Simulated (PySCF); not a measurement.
PySCF input:

```python
from pyscf import gto, scf, dft

mol = gto.M(
    atom='''
    Be   -0.00000000   -0.00000000   -0.91584085
    F     0.00000000    0.00000000    0.40704038
    ''',
    basis='def2-tzvpd',
    charge=1,
    spin=2,
    symmetry='C2v',
    verbose=4,
)

mf = dft.UKS(mol, xc='m062x').density_fit(auxbasis='def2-universal-jkfit')
mf.grids.level = 4
mf.conv_tol = 1e-9
mf.max_cycle = 100
mf.max_memory = 1500
mf.kernel()
if not mf.converged:
    mf = mf.newton()
    mf.kernel(mf.make_rdm1())
mf.analyze()
```

Which total energy does the run end on?

-114.02933 Eh (M06-2X/def2-TZVPD).

This state (charge 1, triplet) is run at the relaxed geometry of the species with charge 1 and multiplicity 1, and is a spin state other than that species' own.
